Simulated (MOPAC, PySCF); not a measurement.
H$_{4}$Si$_{2}$, SMILES `[SiH][SiH3]`, neutral singlet in the gas phase. 

Z-matrix (Å, degrees):
```
Si
H 1 1.4849
H 1 1.4884 2 107.89
H 1 1.4903 2 107.70 3 -116.31
Si 1 2.3973 2 114.31 4 -120.03
H 5 1.5242 1 88.32 2 -177.46
```
Charge 0, multiplicity 1.

All levels are single points at this geometry (B3LYP-D3(BJ)/def2-TZVP); Pople sets use spherical d functions. Orbital energies aren't observables, and empty levels follow the basis.

B3LYP-D3(BJ)/def2-TZVP in PySCF gives dipole (D) = 0.27.

**Question.** Estimate the dipole (D) from each of these levels: PBE-D3(BJ)/def2-TZVP in PySCF; B3LYP/3-21G in PySCF; BP86/6-31G* in PySCF; PBE/6-31G* in PySCF; SVWN5/6-31G* in PySCF; HF/3-21G in PySCF; HF/6-31G* in PySCF; HF/STO-3G in PySCF; AM1 in MOPAC; PM3 in MOPAC; PM6 in MOPAC; PM7 in MOPAC.

**Answer.** 
```json
[
 {"level": "PBE-D3(BJ)/def2-TZVP in PySCF", "dipole (D)": "0.21"},
 {"level": "B3LYP/3-21G in PySCF", "dipole (D)": "0.43"},
 {"level": "BP86/6-31G* in PySCF", "dipole (D)": "0.34"},
 {"level": "PBE/6-31G* in PySCF", "dipole (D)": "0.36"},
 {"level": "SVWN5/6-31G* in PySCF", "dipole (D)": "0.40"},
 {"level": "HF/3-21G in PySCF", "dipole (D)": "0.42"},
 {"level": "HF/6-31G* in PySCF", "dipole (D)": "0.26"},
 {"level": "HF/STO-3G in PySCF", "dipole (D)": "1.07"},
 {"level": "AM1 in MOPAC", "dipole (D)": "1.01"},
 {"level": "PM3 in MOPAC", "dipole (D)": "0.93"},
 {"level": "PM6 in MOPAC", "dipole (D)": "0.69"},
 {"level": "PM7 in MOPAC", "dipole (D)": "1.41"}
]
```
